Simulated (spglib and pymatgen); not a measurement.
Space group Pnma (No. 62); a = 10.3045 Å, b = 3.9321 Å, c = 10.9437 Å, α = β = γ = 90.00°

| atom | site | symmetry | x | y | z |
|---|---|---|---|---|---|
| Ba | 4c | .m. | 0.0488 | 0.2500 | 0.8236 |
| Ti | 4c | .m. | 0.2679 | 0.2500 | 0.1028 |
| Ti | 4c | .m. | 0.1463 | 0.2500 | 0.4082 |
| O | 4c | .m. | 0.2644 | 0.2500 | 0.2799 |
| O | 4c | .m. | 0.1729 | 0.7500 | 0.4304 |
| O | 4c | .m. | 0.1991 | 0.2500 | 0.5827 |
| O | 4c | .m. | 0.4873 | 0.2500 | 0.1483 |
| O | 4c | .m. | 0.1000 | 0.2500 | 0.0749 |

The cell is strained by -3 % along [111]; perpendicular directions and fractional coordinates are kept.

Which space group has the crystal after this change?

Triclinic, point group -1 (order 2, from 8), Pearson symbol aP32. Geometry alone; nothing is said of energy. Sites in one of the equivalent settings:

Space group P-1 (No. 2); a = 3.925 Å, b = 10.170 Å, c = 10.782 Å, α = 91.63°, β = 90.61°, γ = 90.58°

```csv
atom,site,symmetry,x,y,z
Ba,2i,1,0.2500,0.0488,0.8236
Ba,2i,1,0.2500,0.5488,0.6764
Ti,2i,1,0.2500,0.7679,0.3972
Ti,2i,1,0.2500,0.2679,0.1028
Ti,2i,1,0.2500,0.1463,0.4082
Ti,2i,1,0.2500,0.6463,0.0918
O,2i,1,0.2500,0.7644,0.2201
O,2i,1,0.2500,0.2644,0.2799
O,2i,1,0.7500,0.6729,0.0696
O,2i,1,0.7500,0.1729,0.4304
O,2i,1,0.7500,0.3009,0.0827
O,2i,1,0.2500,0.1991,0.5827
O,2i,1,0.2500,0.4873,0.1483
O,2i,1,0.7500,0.0127,0.6483
O,2i,1,0.2500,0.6000,0.4251
O,2i,1,0.2500,0.1000,0.0749
```

The structure is the DFT-relaxed one (GGA, GGA+U or r2SCAN) of Materials Project entry mp-558159. By spglib and pymatgen, symprec 0.01 Å.
